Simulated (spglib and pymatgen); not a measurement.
# Sr₃LiBiO₆ in Cc

Space group Cc (No. 9); a = 9.669 Å, b = 10.103 Å, c = 6.991 Å, α = γ = 90.00°, β = 93.35°

```csv
atom,site,symmetry,x,y,z
Li,4a,1,0.4890,0.7390,0.2721
Sr,4a,1,0.3226,0.4257,0.1032
Sr,4a,1,0.1749,0.0754,0.9003
Sr,4a,1,0.0000,0.5990,0.2514
Bi,4a,1,0.2505,0.2498,0.4990
O,4a,1,0.0624,0.1456,0.5450
O,4a,1,0.2367,0.1850,0.2085
O,4a,1,0.1285,0.4204,0.4236
O,4a,1,0.4346,0.3580,0.4510
O,4a,1,0.2687,0.6866,0.2921
O,4a,1,0.3693,0.0787,0.5794
```

Do the factor-group analysis of the Γ-point phonons.

Point group m, 22 atoms in the primitive cell, 66 modes. Γ = 33A' + 33A''. Acoustic: 2A' + A''. IR active: 31A' + 32A''. Raman active: 31A' + 32A''. Silent: none. (Labels as in phonopy's character tables, standard setting.)

The structure is the DFT-relaxed one (GGA, GGA+U or r2SCAN) of Materials Project entry mp-1218428. By spglib and pymatgen, symprec 0.01 Å.
